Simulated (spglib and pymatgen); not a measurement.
## Rb₃FeF₆: a form to analyse

```cif
data_F24Fe4Rb12
_chemical_formula_sum 'Rb12 Fe4 F24'
_space_group_name_H-M_alt 'Fm-3m'
_space_group_IT_number 225
_space_group_name_Hall '-F 4 2 3'
_cell_length_a 9.06355
_cell_length_b 9.06355
_cell_length_c 9.06355
_cell_angle_alpha 90.000
_cell_angle_beta 90.000
_cell_angle_gamma 90.000
loop_
_atom_site_label
_atom_site_type_symbol
_atom_site_symmetry_multiplicity
_atom_site_Wyckoff_symbol
_atom_site_fract_x
_atom_site_fract_y
_atom_site_fract_z
_atom_site_occupancy
Rb1 Rb 8 c 0.25000 0.25000 0.25000 1
Rb2 Rb 4 b 0.50000 0.50000 0.50000 1
Fe1 Fe 4 a 0.00000 0.00000 0.00000 1
F1 F 24 e 0.00000 0.00000 0.21346 1
```

### Question
Treat the ions as point charges Rb +1, Fe +3, F -1: what are the Madelung potentials and the lattice sum per formula unit?

### Answer
Ewald energy -93.82 eV per Rb3FeF6 (-9052 kJ/mol). Potentials: Rb (8c) -8.45 V, Rb (4b) -10.56 V, Fe (4a) -30.55 V, F (24e) 11.42 V (zero of potential: the cell average). This is the point-charge term alone, without repulsion, polarisation or covalency.

The structure is the DFT-relaxed one (GGA, GGA+U or r2SCAN) of Materials Project entry mp-1113833. By spglib and pymatgen, symprec 0.01 Å.
